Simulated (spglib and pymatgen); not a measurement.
An unreduced description of a crystal follows.

```
V2Ni(PO5)2
1.0
    0.77146    -8.80429    -4.18982
   -0.83421     5.82523    -2.57317
    7.41731     3.83549     6.31750
Ni O P V
2 20 4 4
Direct
  0.91374   0.01804   0.32746
  0.91374   0.01804   0.82746
  0.54394   0.71014   0.08166
  0.85904   0.73614   0.16326
  0.32034   0.97874   0.58786
  0.64004   0.97154   0.66326
  0.18744   0.06454   0.99166
  0.46974   0.82854   0.83706
  0.71334   0.59664   0.83246
  0.11414   0.43944   0.82246
  0.45054   0.80934   0.31786
  0.03554   0.20174   0.07326
  0.35774   0.20754   0.81786
  0.79954   0.45794   0.56706
  0.02794   0.57814   0.08786
  0.12414   0.44944   0.33246
  0.50714   0.05734   0.06706
  0.28354   0.32594   0.57326
  0.37694   0.22674   0.33706
  0.79194   0.83434   0.58166
  0.96844   0.29994   0.49166
  0.70334   0.58664   0.32246
  0.40804   0.76264   0.94946
  0.41944   0.27344   0.70546
  0.66344   0.51744   0.44946
  0.16404   0.51864   0.20546
  0.35884   0.71814   0.60676
  0.80024   0.15954   0.54816
  0.46864   0.31794   0.04816
  0.02724   0.87654   0.10676
```

What is the symmetry of this crystal? Give space group, standard cell and sites.

Monoclinic, point group 2/m, Pearson symbol mP30; the primitive cell holds 30 atoms. Sites, in one of the equivalent choices of origin:

Space group P2₁/c (No. 14); a = 6.423 Å, b = 7.418 Å, c = 7.390 Å, α = 90.00°, β = 90.12°, γ = 90.00°

| atom | site | symmetry | x | y | z |
|---|---|---|---|---|---|
| V | 4e | 1 | 0.7450 | 0.2793 | 0.1658 |
| Ni | 2a | -1 | 0.0000 | 0.0000 | 0.0000 |
| P | 4e | 1 | 0.2503 | 0.3780 | 0.1277 |
| O | 4e | 1 | 0.7790 | 0.0050 | 0.2054 |
| O | 4e | 1 | 0.2272 | 0.8358 | 0.1095 |
| O | 4e | 1 | 0.0619 | 0.2458 | 0.1240 |
| O | 4e | 1 | 0.4459 | 0.2604 | 0.1462 |
| O | 4e | 1 | 0.2545 | 0.0096 | 0.4536 |

Coordinates from mp-554784 of the Materials Project (computed, not measured). (spglib and pymatgen; tolerance 0.01 Å.)
